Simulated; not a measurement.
Molecule: chloro(trifluoro)silane, sum formula SiClF3, charge 0, multiplicity 1. 
Geometry from a B3LYP-D3(BJ)/def2-TZVP optimisation:
```xyz
5

Si    -0.3309    -0.0011     0.0428
F     -0.9308     1.4154    -0.2804
F     -1.0035    -1.0564    -0.9085
F     -0.6909    -0.3680     1.5282
Cl     1.6623     0.0057    -0.2148
```

Basis-set convergence of Hartree-Fock and MP2 correlation energies (hartree) with the program. Cores are frozen in the correlated levels unless marked. Spin-orbit coupling is left out. No relativistic terms.

```tsv
basis	functions	E(HF)	E(corr, MP2)
cc-pV(D+d)Z	88	-1047.01433	-0.78517
cc-pV(T+d)Z	168	-1047.18044	-1.04772
cc-pV(Q+d)Z	293	-1047.21813	-1.14787
cc-pV(5+d)Z	473	-1047.22635	-1.19082
```

Extrapolating the two largest sets (X = 4 and 5) as X^-3: E(corr) = (125·(-1.19082) - 64·(-1.14787))/61 = -1.2359 Eh, an estimate of the basis-set limit. The largest set recovers 96.4 % of it, the smallest 63.5 %.
